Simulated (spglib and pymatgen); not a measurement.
Simulated powder pattern, Fe Kα, λ = 1.93735 Å (kinematic, ideal powder, no thermal factors, no anomalous dispersion; the 14 strongest lines at most, above 1 %, up to 2θ = 90°):

| 2θ (°) | I/Imax (%) |
|---|---|
| 34.01 | 89 |
| 34.79 | 83 |
| 36.91 | 31 |
| 38.81 | 65 |
| 39.00 | 57 |
| 39.86 | 61 |
| 41.70 | 71 |
| 42.03 | 72 |
| 42.48 | 99 |
| 42.61 | 100 |
| 43.13 | 87 |
| 62.39 | 45 |
| 71.60 | 47 |
| 73.45 | 42 |

Task: To which candidate does the pattern belong?
A. Bi2MoO6, Cmce (No. 64), a = 5.4466 Å, b = 16.8993 Å, c = 5.4640 Å, α = β = γ = 90.00°
B. Ti4Bi2O11, C2/m (No. 12), a = 14.7243 Å, b = 3.7821 Å, c = 10.1587 Å, α = γ = 90.00°, β = 132.78°
C. Sr2Bi2O5, P2₁/m (No. 11), a = 7.4060 Å, b = 6.2075 Å, c = 7.6769 Å, α = γ = 90.00°, β = 104.59°
D. Ag2BiO3, Pc (No. 7), a = 6.1236 Å, b = 6.3594 Å, c = 11.3846 Å, α = γ = 90.00°, β = 120.76°

Result: D, Ag2BiO3, Pc (No. 7), a = 6.1236 Å, b = 6.3594 Å, c = 11.3846 Å, α = γ = 90.00°, β = 120.76°

Other candidates: Bi2MoO6, DFT-relaxed, Materials Project mp-555658; Sr2Bi2O5, DFT-relaxed, Materials Project mp-760510; Ti4Bi2O11, DFT-relaxed, Materials Project mp-28962.

The structure is the DFT-relaxed one (GGA, GGA+U or r2SCAN) of Materials Project entry mp-561113. (spglib and pymatgen; tolerance 0.01 Å.)
